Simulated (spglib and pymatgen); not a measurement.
Space group P2₁/c (No. 14); a = 8.6540 Å, b = 13.7644 Å, c = 11.3321 Å, α = γ = 90.00°, β = 127.52°

| atom | site | symmetry | x | y | z |
|---|---|---|---|---|---|
| K | 4e | 1 | 0.3353 | 0.4058 | 0.1004 |
| K | 4e | 1 | 0.8775 | 0.3101 | 0.0906 |
| K | 4e | 1 | 0.3625 | 0.1145 | 0.0248 |
| Ga | 4e | 1 | 0.0653 | 0.0644 | 0.1652 |
| Te | 4e | 1 | 0.1645 | 0.8900 | 0.1285 |
| Te | 4e | 1 | 0.3563 | 0.1869 | 0.3153 |
| Te | 4e | 1 | 0.1323 | 0.5553 | 0.2318 |

Problem. Compute the powder pattern for Cu Kα1 radiation (λ = 1.54056 Å).

Solution. Simulated powder pattern, Cu Kα1, λ = 1.54056 Å (kinematic, ideal powder, no thermal factors, no anomalous dispersion; the 30 strongest lines at most, above 1 %, up to 2θ = 90°):

```tsv
2θ (°)	I/Imax (%)	hkl
11.75	27	(011)
12.23	43	(-1 1 1)
12.89	47	(100)
16.21	29	(021)
18.24	62	(120)
19.74	39	(002)
20.90	37	(-2 0 2)
22.00	61	(-1 3 1)
23.30	19	(130)
24.97	63	(-1 3 2)
25.66	41	(-2 1 3)
25.87	18	(040)
26.75	100	(210)
27.40	57	(-1 2 3)
27.95	51	(-1 4 1)
28.05	36	(-2 2 3)
28.32	27	(131)
31.61	29	(-2 0 4)
32.25	22	(-3 1 3)
32.42	54	(122)
32.55	18	(230)
32.57	37	(023)
33.23	32	(141)
33.89	38	(-3 2 2)
34.03	20	(051)
40.00	23	(113)
40.55	33	(061)
41.26	22	(-3 4 3)
43.87	18	(-4 2 3)
49.93	21	(162)
```

Structure: Materials Project mp-541688, relaxed with DFT. Worked out with spglib and pymatgen to 0.01 Å.
